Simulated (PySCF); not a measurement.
Gas-phase reaction: 4 AgF + 2 CH₂F = 4 AgH + F₂ + C₂F₄

Method: PySCF energies (xtb for GFN2) plus ideal-gas RRHO corrections (1 bar). † marks an energy on the PBE0/def2-TZVP geometry and frequencies; other levels use their own. MP2 and CCSD(T) freeze the core. Open shells (unrestricted): CH₂F (multiplicity 2); the rest are closed-shell singlets. GFN2 has no spin-polarisation term. B3LYP is the form with VWN-RPA correlation. Ag: scalar-relativistic def2 core potential, no spin-orbit coupling. CH₂F: computed as isolated molecules; such fragments, hydroxides, amides, oligomers or adducts are transient or little studied in the gas. MP2 isn't extrapolated to the basis-set limit; its ΔH°(298 K) is 328.8 kJ in def2-SVP and 355.0 kJ in def2-TZVPP. CCSD(T) isn't extrapolated to the basis-set limit; its ΔH°(298 K) is 299.6 kJ in def2-SVP and 332.4 kJ in def2-TZVPP. The harmonic model lacks anharmonicity and excited electronic states, which grow with temperature; levels with a mode under 35 cm⁻¹ are left out. Warning, large T1 diagnostic: AgF, AgH (CCSD(T)/def2-SVP†, CCSD(T)/def2-TZVPP†).

ΔH° and ΔS° at 298 K: B3LYP/def2-TZVP† 334 kJ, -97 J/K; CCSD(T)/def2-SVP† 300 kJ, -97 J/K; CCSD(T)/def2-TZVPP† 332 kJ, -97 J/K; GFN2-xTB -44 kJ, -100 J/K; MP2/def2-TZVPP† 355 kJ, -97 J/K.

With the heat capacities included, give log10 K (1 bar) at 800, 1200, 1400, 1600, 1800 K from B3LYP/def2-TZVP†, CCSD(T)/def2-SVP†, CCSD(T)/def2-TZVPP†, GFN2-xTB, MP2/def2-TZVPP†.


```json
[
 {"T (K)": "800", "B3LYP/def2-TZVP†": "-26.7", "CCSD(T)/def2-SVP†": "-24.4", "CCSD(T)/def2-TZVPP†": "-26.6", "GFN2-xTB": "-2.1", "MP2/def2-TZVPP†": "-28.0"},
 {"T (K)": "1200", "B3LYP/def2-TZVP†": "-19.2", "CCSD(T)/def2-SVP†": "-17.7", "CCSD(T)/def2-TZVPP†": "-19.1", "GFN2-xTB": "-2.8", "MP2/def2-TZVPP†": "-20.1"},
 {"T (K)": "1400", "B3LYP/def2-TZVP†": "-17.0", "CCSD(T)/def2-SVP†": "-15.8", "CCSD(T)/def2-TZVPP†": "-17.0", "GFN2-xTB": "-3.0", "MP2/def2-TZVPP†": "-17.8"},
 {"T (K)": "1600", "B3LYP/def2-TZVP†": "-15.4", "CCSD(T)/def2-SVP†": "-14.3", "CCSD(T)/def2-TZVPP†": "-15.4", "GFN2-xTB": "-3.1", "MP2/def2-TZVPP†": "-16.1"},
 {"T (K)": "1800", "B3LYP/def2-TZVP†": "-14.1", "CCSD(T)/def2-SVP†": "-13.1", "CCSD(T)/def2-TZVPP†": "-14.1", "GFN2-xTB": "-3.2", "MP2/def2-TZVPP†": "-14.7"}
]
```
